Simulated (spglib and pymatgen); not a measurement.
Film: Ho2NiGe6, Amm2 (No. 38), a = 4.0549 Å, b = 3.9881 Å, c = 21.4365 Å, α = β = γ = 90.00°.

Substrate: CaF2, Fm-3m (No. 225), a = b = c = 5.5160 Å, α = β = γ = 90.00°; face (111).

How well do low-index faces of Ho2NiGe6 match CaF2 (111)? Give a small common cell within about 3 % in length and 1 % in angle.

One answer among several that fit: lattice matching after Zur and McGill, cells up to 250 Å², about 3 % in length and 1 % in angle, strain as put on the film; geometry alone, chemistry at the interface ignored.

| film face | film meshes | substrate meshes | area (Å²) | side 1 (Å) | side 2 (Å) | angle (°) | strain 1 (%) | strain 2 (%) |
|---|---|---|---|---|---|---|---|---|
| (100) | none | – | – | – | – | – | – | – |
| (010) | none | – | – | – | – | – | – | – |
| (001) | 5 | 6 | 79.1 | 3.90 | 20.27 | 90.0 | -2.2 | -0.0 |
| (110) | none | – | – | – | – | – | – | – |

CaF2: Coordinates from mp-2741 of the Materials Project (computed, not measured).

Structure: Materials Project mp-12987, relaxed with DFT. By spglib and pymatgen, symprec 0.01 Å.
